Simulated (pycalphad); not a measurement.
# Freezing of Al-Cu-Li alloys with rising Li

Computed with pycalphad from the COST 507 light-alloy database (1999), at 1 atm. The data set is of 1999 and partly superseded. Phase fractions are per mole of atoms.

Scheil-Gulliver runs (no diffusion in the solid, steps of 2 K) beside full equilibrium.

```
alloy                    liquidus (°C)  Scheil, half solid (°C)  Scheil, 80 % solid (°C)  Scheil, invariant end (°C)  liquid left at that end  equilibrium solidus (°C)
-----------------------  -------------  -----------------------  -----------------------  --------------------------  -----------------------  ------------------------
Al-4.44Cu-1.78Li (at.%)            634                      609                      537                         533                     0.13                       537
Al-4.44Cu-2.37Li (at.%)            634                      608     at the invariant end                         533                     0.20                       535
Al-4.44Cu-4.74Li (at.%)            632                      603     at the invariant end                         532                     0.25                       533
```
